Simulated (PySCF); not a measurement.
C₃H₆O₂Si, SMILES C[C@H]1O[SiH2]C1=O.

Geometry: PBE0-D3(BJ)/def2-SVP. The structure was generated by enumeration; whether it is a known compound was not checked.

The numbers are results of SMD-B3LYP/def2-SVP run with PySCF, not measurements.

Solvation free energies are E(SMD) − E(gas) at the gas-phase geometry, for 1 M in both phases. In vacuum the dipole moment is 0.81 D.

```csv
solvent,ΔG(solv) (kcal/mol),its non-electrostatic (CDS) part,dipole (D)
water,-2.7,4.0,1.10
benzene,-3.9,-2.3,0.89
ethanol,?,?,?
```

Problem. Some entries are withheld; supply them. (The exact figures need the calculation; the answer reports its results.)

Solution. 
- ethanol, ΔG(solv) (kcal/mol): -4.4
- ethanol, its non-electrostatic (CDS) part: 1.5
- ethanol, dipole (D): 1.06
